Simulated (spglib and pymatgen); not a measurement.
Data:

```cif
data_Au2Li4Sn4
_chemical_formula_sum 'Li4 Sn4 Au2'
_space_group_name_H-M_alt 'P 1'
_space_group_IT_number 1
_cell_length_a 10.46163
_cell_length_b 10.46163
_cell_length_c 10.46163
_cell_angle_alpha 154.778
_cell_angle_beta 154.778
_cell_angle_gamma 35.970
loop_
_space_group_symop_operation_xyz
  'x, y, z'
loop_
_atom_site_label
_atom_site_type_symbol
_atom_site_fract_x
_atom_site_fract_y
_atom_site_fract_z
_atom_site_occupancy
Li1 Li 0.42710 0.92710 0.50000 1
Li2 Li 0.67710 0.67710 0.00000 1
Li3 Li 0.32290 0.32290 0.00000 1
Li4 Li 0.07290 0.57290 0.50000 1
Sn1 Sn 0.82726 0.82726 0.00000 1
Sn2 Sn 0.57726 0.07726 0.50000 1
Sn3 Sn 0.92274 0.42274 0.50000 1
Sn4 Sn 0.17274 0.17274 0.00000 1
Au1 Au 0.50000 0.50000 0.00000 1
Au2 Au 0.25000 0.75000 0.50000 1
```

Problem. Reduce this cell to its standard setting and name the space group.

Solution. Tetragonal, point group 4/mmm, Pearson symbol tI20; the primitive cell holds 10 atoms. Sites, in one of the equivalent choices of origin:

Space group I4₁/amd, origin choice 1 (No. 141); a = b = 4.568 Å, c = 19.901 Å, α = β = γ = 90.00°

```json
[
 {"atom": "Li", "site": "8e", "symmetry": "2mm.", "x": "0.0000", "y": "0.0000", "z": "0.3229"},
 {"atom": "Sn", "site": "8e", "symmetry": "2mm.", "x": "0.0000", "y": "0.0000", "z": "0.1727"},
 {"atom": "Au", "site": "4b", "symmetry": "-4m2", "x": "0.0000", "y": "0.0000", "z": "0.5000"}
]
```

Structure: Materials Project mp-31496, relaxed with DFT. Worked out with spglib and pymatgen to 0.01 Å.
